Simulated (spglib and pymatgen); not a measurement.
LuGePt structure problem

```
CELL_PARAMETERS angstrom
      6.84701     0.00000     0.00000
      0.00000     4.30152     0.00000
      0.00000     0.00000     7.50472
ATOMIC_POSITIONS crystal
  Lu 0.49729 0.75000 0.79601
  Lu 0.50271 0.25000 0.20399
  Lu 0.00271 0.25000 0.29601
  Lu 0.99729 0.75000 0.70399
  Ge 0.69069 0.25000 0.58905
  Ge 0.30931 0.75000 0.41095
  Ge 0.80931 0.75000 0.08905
  Ge 0.19069 0.25000 0.91095
  Pt 0.79301 0.25000 0.91588
  Pt 0.20699 0.75000 0.08412
  Pt 0.70699 0.75000 0.41588
  Pt 0.29301 0.25000 0.58412
```

**Question.** Give the reciprocal lattice vectors (with 2π) and the volume of the Brillouin zone.

**Answer.** rows in 1/Å:
```
0.9177  0.0000  0.0000
0.0000  1.4607  0.0000
0.0000  0.0000  0.8372
```

Zone volume 1.122 Å⁻³.

**Question.** How many irreducible k-points remain of a Γ-centred 4×6×4 mesh, with time reversal?

**Answer.** 36 of 96.

Structure: Materials Project mp-13580, relaxed with DFT. By spglib and pymatgen, symprec 0.01 Å.
